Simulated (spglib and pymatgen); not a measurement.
**HfPt₃ in Pm-3m**

Space group Pm-3m (No. 221); a = b = c = 4.002 Å, α = β = γ = 90.00°

| atom | site | symmetry | x | y | z |
|---|---|---|---|---|---|
| Hf | 1a | m-3m | 0.0000 | 0.0000 | 0.0000 |
| Pt | 3c | 4/mm.m | 0.0000 | 0.5000 | 0.5000 |

Q: Generate every atomic position in the conventional cell.

A: 4 atoms, in fractional coordinates:

```
atom       x       y       z
----  ------  ------  ------
Hf    0.0000  0.0000  0.0000
Pt    0.0000  0.5000  0.5000
Pt    0.5000  0.0000  0.5000
Pt    0.5000  0.5000  0.0000
```

Coordinates from mp-1018054 of the Materials Project (computed, not measured). Analysis: spglib and pymatgen, 0.01 Å.
